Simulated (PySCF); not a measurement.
Gas-phase reaction: TiF₄ + 2 O₂ = TiO₂ + 2 F₂O

Method: PySCF energies (xtb for GFN2) plus ideal-gas RRHO corrections (1 bar). † marks an energy on the PBE0/def2-TZVP geometry and frequencies; other levels use their own. CCSD(T) freezes the core. Open shells (unrestricted): O₂ (multiplicity 3); the rest are closed-shell singlets. GFN2 has no spin-polarisation term. CCSD(T) isn't extrapolated to the basis-set limit. Warning, large T1 diagnostic: TiF₄, TiO₂ (CCSD(T)/def2-SVP†).

CCSD(T)/def2-SVP† gives ΔH°(298 K) = 1386 kJ.

**Question.** What do PBE/def2-SVP, GFN2-xTB, ωB97X-V/def2-TZVP† give?

**Answer.** PBE/def2-SVP: 1300 kJ; GFN2-xTB: 1193 kJ; ωB97X-V/def2-TZVP†: 1368 kJ. For scale, ΔH°(298 K) is 1386 kJ at this level, 1344 kJ at ωB97M-V/def2-TZVP†, and runs from 1193 to 1742 kJ over the 20 levels computed.
